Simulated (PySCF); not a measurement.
Gas-phase reaction: 2 MoO₂Cl₂ + 3 O₂ = Mo₂O₆ + 4 ClO

Energies from PySCF (xtb for GFN2), thermal terms from the rigid-rotor harmonic-oscillator model, ideal gas at 1 bar. † marks an energy on the PBE0/def2-TZVP geometry and frequencies; other levels use their own. Open shells (unrestricted): O₂ (multiplicity 3), ClO (multiplicity 2, electronic degeneracy 4); the rest are closed-shell singlets. GFN2 has no spin-polarisation term. Spin-orbit splitting is ignored; it lowers the true energy and changes the entropy of ClO. Mo: scalar-relativistic def2 core potential, no spin-orbit coupling. The harmonic model lacks anharmonicity and excited electronic states, which grow with temperature; levels with a mode under 35 cm⁻¹ are left out. Soft modes under 120 cm⁻¹ make the harmonic entropy rough for MoO₂Cl₂, Mo₂O₆.

ΔH° and ΔS° at 298 K: BLYP/def2-TZVP† 493 kJ, -2 J/K; GFN2-xTB 119 kJ, 10 J/K; PBE/def2-SVP 666 kJ, 1 J/K; PBE/def2-TZVP† 519 kJ, -2 J/K; PBE0/def2-QZVP† 535 kJ, -2 J/K; PBE0/def2-SVP† 705 kJ, -2 J/K.

Problem. With the heat capacities included, give log10 K (1 bar) at 500, 600, 1600, 1800, 2500 K from BLYP/def2-TZVP†, GFN2-xTB, PBE/def2-SVP, PBE/def2-TZVP†, PBE0/def2-QZVP†, PBE0/def2-SVP†.

Solution. 
```json
[
 {"T (K)": "500", "BLYP/def2-TZVP†": "-51.6", "GFN2-xTB": "-11.9", "PBE/def2-SVP": "-69.5", "PBE/def2-TZVP†": "-54.3", "PBE0/def2-QZVP†": "-56.0", "PBE0/def2-SVP†": "-73.8"},
 {"T (K)": "600", "BLYP/def2-TZVP†": "-43.0", "GFN2-xTB": "-9.8", "PBE/def2-SVP": "-57.9", "PBE/def2-TZVP†": "-45.3", "PBE0/def2-QZVP†": "-46.7", "PBE0/def2-SVP†": "-61.5"},
 {"T (K)": "1600", "BLYP/def2-TZVP†": "-16.0", "GFN2-xTB": "-3.0", "PBE/def2-SVP": "-21.5", "PBE/def2-TZVP†": "-16.8", "PBE0/def2-QZVP†": "-17.4", "PBE0/def2-SVP†": "-22.9"},
 {"T (K)": "1800", "BLYP/def2-TZVP†": "-14.2", "GFN2-xTB": "-2.6", "PBE/def2-SVP": "-19.0", "PBE/def2-TZVP†": "-14.9", "PBE0/def2-QZVP†": "-15.4", "PBE0/def2-SVP†": "-20.3"},
 {"T (K)": "2500", "BLYP/def2-TZVP†": "-10.1", "GFN2-xTB": "-1.5", "PBE/def2-SVP": "-13.5", "PBE/def2-TZVP†": "-10.6", "PBE0/def2-QZVP†": "-10.9", "PBE0/def2-SVP†": "-14.5"}
]
```
